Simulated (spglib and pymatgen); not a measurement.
# SrV$_{2}$(P$_{2}$O$_{7}$)$_{2}$: a form to analyse

```yaml
crystal:
  lattice:
    - [4.89042, 0.00000, 0.00000]
    - [1.98348, 6.91348, 0.00000]
    - [0.40199, -0.03878, 8.05714]
  atoms:
    - { symbol: Sr, position: [0.00000, 0.00000, 0.00000] }
    - { symbol: V, position: [0.50000, 0.50000, 0.00000] }
    - { symbol: V, position: [0.00000, 0.00000, 0.50000] }
    - { symbol: P, position: [0.98240, 0.61250, 0.75130] }
    - { symbol: P, position: [0.01760, 0.38750, 0.24870] }
    - { symbol: P, position: [0.38380, 0.22290, 0.70710] }
    - { symbol: P, position: [0.61620, 0.77710, 0.29290] }
    - { symbol: O, position: [0.08000, 0.21120, 0.35800] }
    - { symbol: O, position: [0.92000, 0.78880, 0.64200] }
    - { symbol: O, position: [0.28380, 0.45030, 0.20240] }
    - { symbol: O, position: [0.71620, 0.54970, 0.79760] }
    - { symbol: O, position: [0.13180, 0.65380, 0.90740] }
    - { symbol: O, position: [0.86820, 0.34620, 0.09260] }
    - { symbol: O, position: [0.20670, 0.43880, 0.65320] }
    - { symbol: O, position: [0.79330, 0.56120, 0.34680] }
    - { symbol: O, position: [0.51650, 0.76550, 0.11400] }
    - { symbol: O, position: [0.48350, 0.23450, 0.88600] }
    - { symbol: O, position: [0.82110, 0.90650, 0.28930] }
    - { symbol: O, position: [0.17890, 0.09350, 0.71070] }
    - { symbol: O, position: [0.37920, 0.83180, 0.42580] }
    - { symbol: O, position: [0.62080, 0.16820, 0.57420] }
```

### Question
Compute the reciprocal basis b1, b2, b3 (a_i·b_j = 2π δ_ij).

### Answer
rows in 1/Å:
```
 1.2848  -0.3686  -0.0659
 0.0000   0.9088   0.0044
 0.0000   0.0000   0.7798
```

Zone volume 0.9106 Å⁻³.

### Question
Reduce the Γ-centred 10×8×6 Monkhorst–Pack mesh by symmetry and time reversal: how many points are left?

### Answer
244 of 480.

Coordinates from mp-505345 of the Materials Project (computed, not measured). (spglib and pymatgen; tolerance 0.01 Å.)
